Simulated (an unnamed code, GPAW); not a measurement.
# Ballistic transport through heptane-1,7-dithiol between two Al chains, from relaxation to T(E), part 2 of 4

Aim: the conductance of heptane-1,7-dithiol between two Al chains after relaxation, and whether geometry, basis or functional moves it most.

GPAW 26.7.0 and the unnamed code; unnamed-code plane waves; relaxation of the junction with the lead ends held; PAW set soft_1 (the session's first sound run).

So far. Step 2 (Relaxation): The relaxation lowered the energy of the cell by 2.58 eV.

## (3) Plane waves, PBE

A plane-wave run comes first: its basis does not favour the atoms, so it serves as the reference for the orbital bases.

This step: unnamed-code plane waves; Landauer transmission by layers, zero bias; PAW set soft_1 (unnamed code).

input.yaml reads:

```yaml
crystal:
  lattice:
    - [10.70279868, 0.0, 0.0]
    - [0.0, 11.8592683521, 0.0]
    - [0.0, 0.0, 42.8063778036]
  atoms:
    - { symbol: Al, position: [0.5, 0.5, 0.0280332058] }
    - { symbol: Al, position: [0.5, 0.5, 0.0840996175] }
    - { symbol: Al, position: [0.5, 0.5, 0.1401660292] }
    - { symbol: Al, position: [0.5, 0.5, 0.1962324408] }
    - { symbol: Al, position: [0.5, 0.5, 0.2522988525] }
    - { symbol: Al, position: [0.6700435365, 0.4965027369, 0.2929263062] }
    - { symbol: Al, position: [0.4588731813, 0.4745968263, 0.317880333] }
    - { symbol: S, position: [0.3024455992, 0.4685224091, 0.3520691106] }
    - { symbol: H, position: [0.4903200398, 0.4351142378, 0.383723841] }
    - { symbol: C, position: [0.3893483223, 0.4250649927, 0.3876956774] }
    - { symbol: H, position: [0.3708693383, 0.334727518, 0.3909221669] }
    - { symbol: H, position: [0.3692217866, 0.5818377159, 0.4128784402] }
    - { symbol: C, position: [0.3479187846, 0.4919265842, 0.4164420076] }
    - { symbol: H, position: [0.2456145462, 0.48596386, 0.4187428114] }
    - { symbol: H, position: [0.5124896558, 0.4557724648, 0.4442820529] }
    - { symbol: C, position: [0.4100633855, 0.4496294866, 0.4466063245] }
    - { symbol: H, position: [0.3892075903, 0.3591783003, 0.4496364864] }
    - { symbol: H, position: [0.3904626902, 0.6042065643, 0.4730613847] }
    - { symbol: C, position: [0.3682026074, 0.5139693968, 0.4758853121] }
    - { symbol: H, position: [0.2655851207, 0.5091099315, 0.4778750095] }
    - { symbol: H, position: [0.5298888313, 0.4755387921, 0.504425097] }
    - { symbol: C, position: [0.4272293559, 0.4706515599, 0.5062842302] }
    - { symbol: H, position: [0.4046880542, 0.3804798916, 0.5091788051] }
    - { symbol: H, position: [0.4069423545, 0.6261059486, 0.5325158428] }
    - { symbol: C, position: [0.3837693254, 0.5361487309, 0.5352661172] }
    - { symbol: H, position: [0.2812434714, 0.531672004, 0.5371353091] }
    - { symbol: H, position: [0.5439337432, 0.4989649162, 0.5648769891] }
    - { symbol: C, position: [0.4416484328, 0.49276647, 0.5656641182] }
    - { symbol: H, position: [0.4161910829, 0.4043139708, 0.5697370164] }
    - { symbol: S, position: [0.3843900897, 0.5789935404, 0.5989694614] }
    - { symbol: Al, position: [0.4566817022, 0.5078283302, 0.6435439161] }
    - { symbol: Al, position: [0.4083114415, 0.5926135898, 0.6986990139] }
    - { symbol: Al, position: [0.5, 0.5, 0.7477011475] }
    - { symbol: Al, position: [0.5, 0.5, 0.8037675592] }
    - { symbol: Al, position: [0.5, 0.5, 0.8598339708] }
    - { symbol: Al, position: [0.5, 0.5, 0.9159003825] }
    - { symbol: Al, position: [0.5, 0.5, 0.9719667942] }
kpoints:
  mp_grid: { grid: [1, 1, 2] }
hamiltonian:
  xc: pbe
  pseudopotentials: { kind: paw, paw: { folder: soft_1 } }
scf:
  occupations: { method: fermi_dirac, width: 0.1 }
output:
  transmission:
    leads: [[0, 1]]
    e_range: [-2, 2]
    de: 0.025
    kmesh: [1, 1]
    reduced_basis: true
  write_potential: true
  write_density: true
  volumetric_format: npy
  elf: true
```

Run with:

```sh
dft run input.yaml --threads 4 --pin off --max-ram 8192MiB --backend cpu --events-out ev --progress --plain --runs-dir out
```

Numbers of over 12 decimals in the logs are rounded to 6 here.

What it wrote:

```text
[...]
Crystal: 37 atoms, lattice volume = 5433.301 Å³
Basis set: ecut = 420 eV, 106227 PW (Γ)
Bands: 85, of which v1, the nominal top of the filled ones, is band 48 counted from 1 (47 counted from 0)
Symmetry: 1 space group operations
[...]
k-points: 2
[...]
SCF iter   1: F=—  HF=-11302.011213 eV  |F-HF|=—  |Δ(HF+E_count)|=         —  Δρ=2.41e-2  dr2=4.45e1  ethr=3.10e-3  ⟨swp⟩=8.0  Hψ=969  notcnv=0  defer=13
[...]
SCF iter  14: F=-11287.531249 eV  HF=-11287.531249 eV  |F-HF|=2.61e-8  |Δ(HF+E_count)|=   2.33e-8  Δρ=8.03e-7  dr2=8.25e-8  ethr=1.04e-10  ⟨swp⟩=35.5  Hψ=1715  notcnv=0
SCF 1 converged in 14 iterations: F = -11287.531249 eV  dr2 = 8.25e-8
[...]
transmission: 6 of 53 steps passed
transmission: 11 of 53 steps passed
[...]
transmission: 53 of 53 steps passed
WARN: The output density's exchange-correlation potential varies sharply where the density is thin. Do not read a vacuum level from v_tot or v_xc, or from such a field of the output density. On a cell that repeats whose density bears no net charge and no dipole along the vacuum's axis use v_es (v_loc + v_h of the components); under efield.dipole_correction with no amplitude use v_es + v_field, which holds any externa [...]
SCF converged after 14 iterations
Free energy (F): -11287.531249 eV
[...]
Internal energy: -11286.945942 eV  (E = F + TS)
E sigma→0 (E₀):  -11287.238596 eV
Entropy (-TS):   -0.585307 eV (-15.819 meV/atom)
Fermi energy:    -3.308535 eV
[...]
--- Band table (eV) ---
  k-point 0: bands = [... 44 lower, -3.6436, -3.5568, -3.4931, -3.3722, -3.2820, -3.1252, -2.9970, -2.8136, ... 33 higher]
  k-point 1: bands = [... 44 lower, -3.6436, -3.5568, -3.4931, -3.3722, -3.2820, -3.1252, -2.9969, -2.8135, ... 33 higher]
--- Transmission ---
  basis      : 1109 plane waves across, 53 finite elements along
  points     : 1, standing for a mesh of 1 x 1
  filling    : by the input's occupations and mesh, since the crystals that have channels conduct as metals do. If one of these is a semiconductor, that mesh has misplaced its level
  energies   : 161 from -2.000000 to 2.000000 eV about the Fermi level, 0.025000 eV apart; the leads are filled to 0.000000 eV, and channels, transmission and decay are at 0.000000 eV
  crystal 0  : Al1, at the sites [0, 1], period 2.4000 Å, over 24.00 Å; its Hamiltonian steps by up to 5.8 meV
    offset         : up to 0.0000 Å between an atom of the period and one for which it stands
    filled         : 16.5 meV over the level at which it is neutral
    channels       : 2.000000e0 a spin
    conductance    : 1.2209e14 S/m² at 300 K; may be off by some 0.0 % by where its bands' edges are placed, 0.0 % from the distance to neutral
  junction   : crystal 0 to crystal 0, 0.70 to 41.10 Å
    transmission   : 1.185183e-7 a spin
    conductance    : 7.5692e6 S/m² at 300 K (7.5674e6 on every other energy)
    error estimate : 0.0 % from the energy spacing and 0.0 % from band edges of the leads and from resonances (wavevectors taken as independent; lower de), 6.3 % from the steps of its leads' Hamiltonians or their offsets (lay more layers), 9.4 % from the distance to neutral
    resistance     : 1.3211e5 Ω µm² beyond half of each lead's own
```

It took 2.3 h on 4 threads of Arm Neoverse V1, shared host; peak memory 6.9 GiB.

In the SCF lines HF is the Harris–Foulkes energy and dr2 the Hartree energy of the density residual, in eV; the loop may stop once dr2 is under the threshold and the program's other checks hold. Hψ counts applications of the Hamiltonian.

This step gave:

| Quantity | Value |
| --- | --- |
| free energy | -11287.5312 eV |
| lead level | 0 eV from the Fermi level |
| transmission at the Fermi level (one spin) | 1.19e-7 |
| open channels of the lead at the Fermi level (one spin) | 2 |
| step of the potential along the lead | 5.8 meV |
| offset of the lead | 0 Å |
| filling of the lead less its bulk value, in size | 16.5 meV |
| conductance | 1.24e-7 G₀ |

One spin. Transmission, zone mean against energy, zero at the Fermi level:

| energy (eV) | transmission, zone mean |
| --- | --- |
| -2.000 | 9.5e-5 |
| -1.925 | 0.451 |
| -1.900 | 0.0116 |
| -1.800 | 0.00261 |
| -1.700 | 0.00439 |
| -1.600 | 0.0158 |
| -1.500 | 0.0159 |
| -1.400 | 0.00104 |
| -1.300 | 6.0e-5 |
| -1.200 | 0 |
| -1.100 | 0 |
| -1.000 | 0 |
| -0.900 | 0 |
| -0.800 | 0 |
| -0.700 | 0 |
| -0.600 | 0 |
| -0.500 | 0 |
| -0.400 | 0 |
| -0.300 | 3.0e-7 |
| -0.200 | 3.0e-7 |
| -0.100 | 2.1e-7 |
| 0.000 | 1.2e-7 |
| 0.100 | 7.8e-8 |
| 0.200 | 1.2e-7 |
| 0.300 | 3.7e-7 |
| 0.400 | 1.2e-6 |
| 0.500 | 3.9e-6 |
| 0.600 | 1.1e-5 |
| 0.700 | 2.6e-5 |
| 0.800 | 5.3e-5 |
| 0.900 | 9.1e-5 |
| 1.000 | 1.6e-4 |
| 1.100 | 2.4e-4 |
| 1.200 | 3.2e-4 |
| 1.300 | 3.8e-4 |
| 1.400 | 4.5e-4 |
| 1.500 | 5.2e-4 |
| 1.600 | 6.2e-4 |
| 1.700 | 7.6e-4 |
| 1.800 | 9.5e-4 |
| 1.900 | 0.00118 |
| 2.000 | 0.00145 |

One spin. Table of open channels, zone mean by energy, zero at the Fermi level:

| energy (eV) | open channels, zone mean |
| --- | --- |
| -2.000 | 1 |
| -1.800 | 1 |
| -1.600 | 1 |
| -1.400 | 1 |
| -1.200 | 0 |
| -1.000 | 0 |
| -0.800 | 0 |
| -0.600 | 0 |
| -0.400 | 0 |
| -0.200 | 2 |
| 0.000 | 2 |
| 0.200 | 2 |
| 0.400 | 2 |
| 0.600 | 2 |
| 0.800 | 2 |
| 1.000 | 3 |
| 1.200 | 3 |
| 1.400 | 3 |
| 1.600 | 3 |
| 1.800 | 3 |
| 2.000 | 3 |

Crystal 0, spin -, k parallel (0, 0); distinct values, listed up to 1.5 1/Å. The Im kz of the slowest decaying states by energy, zero at the Fermi level:

| energy (eV) | decay 1 (Å⁻¹) | decay 2 (Å⁻¹) | decay 3 (Å⁻¹) | decay 4 (Å⁻¹) |
| --- | --- | --- | --- | --- |
| -2.000 | 0.671 | 0.671 | 1.17 | 1.27 |
| -1.800 | 0.628 | 0.628 | 1.15 | 1.25 |
| -1.600 | 0.581 | 0.581 | 1.13 | 1.23 |
| -1.400 | 0.531 | 0.531 | 1.11 | 1.20 |
| -1.200 | 0.0366 | 0.475 | 0.475 | 1.08 |
| -1.000 | 0.0791 | 0.411 | 0.411 | 1.06 |
| -0.800 | 0.100 | 0.336 | 0.336 | 1.03 |
| -0.600 | 0.112 | 0.238 | 0.238 | 1.01 |
| -0.400 | 0.0163 | 0.0220 | 0.119 | 0.980 |
| -0.200 | 0.121 | 0.953 | 1.06 | 1.11 |
| 0.000 | 0.119 | 0.925 | 1.04 | 1.08 |
| 0.200 | 0.113 | 0.896 | 1.01 | 1.06 |
| 0.400 | 0.102 | 0.866 | 0.988 | 1.03 |
| 0.600 | 0.0839 | 0.835 | 0.961 | 1.01 |
| 0.800 | 0.0537 | 0.803 | 0.933 | 0.982 |
| 1.000 | 0.770 | 0.904 | 0.955 | 0.989 |
| 1.200 | 0.735 | 0.875 | 0.927 | 0.961 |
| 1.400 | 0.698 | 0.844 | 0.898 | 0.933 |
| 1.600 | 0.659 | 0.812 | 0.868 | 0.904 |
| 1.800 | 0.618 | 0.779 | 0.837 | 0.874 |
| 2.000 | 0.573 | 0.745 | 0.805 | 0.844 |

Crystal 0, spin -, k parallel (0, 0). The Re kz of states that move upwards by energy, zero at the Fermi level:

| energy (eV) | channel 1 (Å⁻¹) | channel 2 (Å⁻¹) | channel 3 (Å⁻¹) |
| --- | --- | --- | --- |
| -2.000 | 1.13 | - | - |
| -1.900 | 1.15 | - | - |
| -1.800 | 1.16 | - | - |
| -1.700 | 1.18 | - | - |
| -1.600 | 1.20 | - | - |
| -1.500 | 1.22 | - | - |
| -1.400 | 1.24 | - | - |
| -1.300 | 1.27 | - | - |
| -1.200 | - | - | - |
| -1.100 | - | - | - |
| -1.000 | - | - | - |
| -0.900 | - | - | - |
| -0.800 | - | - | - |
| -0.700 | - | - | - |
| -0.600 | - | - | - |
| -0.500 | - | - | - |
| -0.400 | - | - | - |
| -0.300 | 0.166 | 0.167 | - |
| -0.200 | 0.236 | 0.237 | - |
| -0.100 | 0.290 | 0.290 | - |
| 0.000 | 0.335 | 0.335 | - |
| 0.100 | 0.374 | 0.375 | - |
| 0.200 | 0.410 | 0.411 | - |
| 0.300 | 0.443 | 0.443 | - |
| 0.400 | 0.474 | 0.474 | - |
| 0.500 | 0.503 | 0.503 | - |
| 0.600 | 0.530 | 0.530 | - |
| 0.700 | 0.556 | 0.556 | - |
| 0.800 | 0.581 | 0.581 | - |
| 0.900 | 0.604 | 0.605 | - |
| 1.000 | -1.26 | 0.627 | 0.627 |
| 1.100 | -1.24 | 0.649 | 0.649 |
| 1.200 | -1.22 | 0.671 | 0.671 |
| 1.300 | -1.20 | 0.691 | 0.691 |
| 1.400 | -1.19 | 0.711 | 0.712 |
| 1.500 | -1.17 | 0.731 | 0.731 |
| 1.600 | -1.16 | 0.750 | 0.750 |
| 1.700 | -1.15 | 0.768 | 0.769 |
| 1.800 | -1.14 | 0.787 | 0.787 |
| 1.900 | -1.12 | 0.804 | 0.805 |
| 2.000 | -1.11 | 0.822 | 0.822 |

The electrostatic potential energy of an electron (with the applied field's), less the Fermi level, planar mean oscillates, so the rows of the table below give means over windows of 1 Å about each position, cut where the curve ends. Its first 14 maxima inside the range that stand out by 2 % of the span (Å: eV): 2.4: 4.00, 4.8: 4.00, 7.1: 3.96, 9.7: 3.96, 11.6: 3.56, 14.3: 3.45, 15.9: 3.68, 17.2: 3.43, 18.4: 3.44, 19.8: 3.36, 21.0: 3.38, 22.3: 3.33, 23.6: 3.43, 24.8: 3.44. Its first 14 minima: 0.9: 3.57, 3.3: 3.58, 6.2: 3.56, 8.2: 3.52, 11.3: 3.51, 13.1: 2.98, 15.0: 3.26, 16.6: 3.01, 17.8: 2.90, 19.2: 2.84, 20.4: 2.81, 21.7: 2.80, 22.9: 2.81, 24.2: 2.88.

The electrostatic potential energy of an electron (with the applied field's), less the Fermi level, planar mean by z; means over each step:

| z (Å) | electrostatic potential energy of an electron (with the applied field's), less the Fermi level, planar mean (eV) |
| --- | --- |
| 0 | 3.90 |
| 1 | 3.61 |
| 2 | 3.81 |
| 3 | 3.73 |
| 4 | 3.66 |
| 5 | 3.87 |
| 6 | 3.57 |
| 7 | 3.84 |
| 8 | 3.60 |
| 9 | 3.68 |
| 10 | 3.78 |
| 11 | 3.55 |
| 12 | 3.47 |
| 13 | 3.13 |
| 14 | 3.41 |
| 15 | 3.30 |
| 16 | 3.45 |
| 17 | 3.22 |
| 18 | 3.12 |
| 19 | 3.07 |
| 20 | 3.09 |
| 21 | 3.18 |
| 22 | 3.06 |
| 23 | 3.04 |
| 24 | 3.13 |
| 25 | 3.29 |
| 26 | 3.31 |
| 27 | 3.42 |
| 28 | 3.44 |
| 29 | 3.63 |
| 30 | 3.44 |
| 31 | 3.59 |
| 32 | 3.46 |
| 33 | 3.78 |
| 34 | 3.61 |
| 35 | 3.69 |
| 36 | 3.79 |
| 37 | 3.59 |
| 38 | 3.89 |
| 39 | 3.60 |
| 40 | 3.80 |
| 41 | 3.72 |
| 42 | 3.65 |

The valence density, planar mean oscillates, so the rows of the table below give means over windows of 2 Å about each position, cut where the curve ends. Its first 14 maxima inside the range that stand out by 2 % of the span (Å: e/Å³): 2.4: 0.0112, 4.8: 0.0113, 7.0: 0.0112, 9.4: 0.0111, 11.7: 0.0170, 13.1: 0.0173, 14.9: 0.0341, 16.6: 0.0431, 17.8: 0.0437, 19.2: 0.0438, 20.4: 0.0441, 21.7: 0.0442, 22.9: 0.0442, 24.2: 0.0440. Its first 14 minima: 1.2: 0.00802, 3.6: 0.00805, 5.9: 0.00811, 8.3: 0.00795, 10.6: 0.00951, 12.3: 0.0158, 13.7: 0.0165, 15.9: 0.0261, 17.2: 0.0324, 18.4: 0.0293, 19.8: 0.0317, 21.0: 0.0290, 22.3: 0.0322, 23.6: 0.0281.

Valence density, planar mean against z; means over each step:

| z (Å) | valence density, planar mean (e/Å³) |
| --- | --- |
| 0 | 0.0102 |
| 2 | 0.01000 |
| 4 | 0.00970 |
| 6 | 0.00963 |
| 8 | 0.00956 |
| 10 | 0.0105 |
| 12 | 0.0158 |
| 14 | 0.0230 |
| 16 | 0.0335 |
| 18 | 0.0362 |
| 20 | 0.0377 |
| 22 | 0.0377 |
| 24 | 0.0354 |
| 26 | 0.0251 |
| 28 | 0.00990 |
| 30 | 0.0107 |
| 32 | 0.0103 |
| 34 | 0.00976 |
| 36 | 0.0100 |
| 38 | 0.0102 |
| 40 | 0.00999 |
| 42 | 0.00935 |

Valence density in the cb plane at fractional x = 0.390, with atoms of C and H and S and Al within 0.2 Å of it. It is the smooth field of the valence electrons, not physical close to the nuclei.

Ten steps, logarithmic in the rise over the least value, from '0' (0.0 e/Å³) to '9' (1.8 e/Å³), each cell a mean:
```
00000000000000000000000000000000000000000000
00000000000000000000000000000000000000000000
00000000000000000000000000000000000000000000
00000000000000000000000000000000000000000000
00000000000000000000000000000000000000000000
00000000000000000000000000000000000000000000
00000000000000000000000000000000000000000000
00000000000000000000000000000011100012322112
11111111111111111111111111001234421135764224
22222222222222222222222322112468753357996435
33333333333333333333445554333579865568998667
44444444444334433444456776555689987789999889
44333334333333334444567777788999999999999999
33333333333333333344566777899997789998667898
22222222221122222233445555689975468997435798
11111111111111111112222333579974346886323566
00000000000000000000111111256752123443111222
00000000000000000000000000123321001111000000
00000000000000000000000000000000000000000000
00000000000000000000000000000000000000000000
00000000000000000000000000000000000000000000
00000000000000000000000000000000000000000000
00000000000000000000000000000000000000000000
00000000000000000000000000000000000000000000
```
Columns run along c (16.0 Å, from fractional 0.15 to 0.52 of the cell), rows up along b (11.9 Å). Atoms in or near the plane, at fractional coordinates: C at (0.39, 0.43), H at (0.45, 0.36), H at (0.47, 0.60), H at (0.51, 0.38).

Electrostatic potential energy in the cb plane at fractional x = 0.390, with atoms of C and H and S and Al within 0.2 Å of it. With pseudopotentials it is smooth inside the atoms' cores, unlike the true potential.

Ten even steps from '0' (-30 eV) to '9' (1 eV), each cell a mean:
```
99999999999999999999999999999999999999999999
99999999999999999999999999999999999999999999
99999999999999999999999999999999999999999999
99999999999999999999999999999999999999999999
99999999999999999999999999999999999999999999
99999999999999999999999999999999999999999999
99999999999999999999999999999999999999999999
99999999999999999999999999999999999999999889
99999999999999999999999999988999985589997138
99999999999999999999999999724899960179997126
98889998888999877789999999734799861148873001
88788998778898754467788888610465630005332001
88788998778998642356667412410310022242004657
98889999889998754577776100166610048885237899
99999999999999888889998400489871179998217999
99999999999999999999999830699982179998658999
99999999999999999999999964899998899999999999
99999999999999999999999999999999999999999999
99999999999999999999999999999999999999999999
99999999999999999999999999999999999999999999
99999999999999999999999999999999999999999999
99999999999999999999999999999999999999999999
99999999999999999999999999999999999999999999
99999999999999999999999999999999999999999999
```
Columns run along c (16.0 Å, from fractional 0.18 to 0.55 of the cell; values clipped at the 3rd and 97th percentile), rows up along b (11.9 Å). Atoms in or near the plane, at fractional coordinates: C at (0.39, 0.43), H at (0.45, 0.36), H at (0.47, 0.60), H at (0.51, 0.38), H at (0.53, 0.63), C at (0.54, 0.54).

ELF in the cb plane at fractional x = 0.390, with atoms of C and H and S and Al within 0.2 Å of it. It is the smooth field of the valence electrons, not physical close to the nuclei.

Ten even steps from '0' (0.00 × 1e-1) to '9' (9.98 × 1e-1), each cell a mean:
```
00000000000000000000000000000000000000000000
00000000000000000000000000000000000000000000
00000000000000000000000000000000000000000000
00000000000000000000000000000000000000000000
00000000000000000000000000000000000000000000
00000000000000000000000000000000000001200000
00000011111111111000000000000024200016751002
11111122222223332100000000000278720049994005
33333334444344554321111222000699960069997106
55554456665556666543234554100699971059997104
67766557777656777764456775200389962137876435
77776567887656788863378876422466676577338868
77776556777556788862378876664786687369668746
66765556666545677764578765640376566456434788
55544344544334555544466643466762138997203899
33322223332223333322334310389983039999303999
11111111111111111111111100389994028999201799
00000000000000000000000000179982004896100267
00000000000000000000000000036740000342000012
00000000000000000000000000001210000000000000
00000000000000000000000000000000000000000000
00000000000000000000000000000000000000000000
00000000000000000000000000000000000000000000
00000000000000000000000000000000000000000000
```
Columns run along c (16.0 Å, from fractional 0.15 to 0.52 of the cell), rows up along b (11.9 Å). Atoms in or near the plane, at fractional coordinates: C at (0.39, 0.43), H at (0.45, 0.36), H at (0.47, 0.60), H at (0.51, 0.38).

The largest of the program's own error estimates on the conductance is 9.4 %. T at the Fermi level is 1.2e-7 of 2 open channels a spin.

(Continued in part 3 of 4.)

[Logs are printed without paths, hosts, clocks, repeated set-up lines and the standing remarks that a program may print on its own settings, such as how far it seeks lower states.]

[Hosts, paths, dates, database ids (printed as entryN), source tags and the programs' standing remarks are cut or masked in the printed files.]
